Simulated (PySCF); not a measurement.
Gas-phase reaction: SnH₂ + 2 HCl = SnH₄ + 2 Cl

Computed with PySCF and rigid-rotor harmonic-oscillator thermochemistry at 1 bar. † marks an energy on the PBE0/def2-TZVP geometry and frequencies. MP2 freezes the core. Open shells (unrestricted): Cl (multiplicity 2); the rest are closed-shell singlets. Spin-orbit splitting is ignored; it lowers the true energy and changes the entropy of Cl. Sn: scalar-relativistic def2 core potential, no spin-orbit coupling. SnH₂: computed as isolated molecules; such fragments, hydroxides, amides, oligomers or adducts are transient or little studied in the gas. MP2 isn't extrapolated to the basis-set limit.

```csv
level,"ΔH°(298 K), kJ"
BLYP/def2-TZVP†,351
MP2/def2-TZVPP†,351
PBE0/def2-QZVP†,…
ωB97M-V/def2-TZVP†,342
ωB97X-V/def2-TZVP†,…
```

Problem. Complete the blanks.

Solution. 
- PBE0/def2-QZVP†, ΔH°(298 K), kJ: 343
- ωB97X-V/def2-TZVP†, ΔH°(298 K), kJ: 327
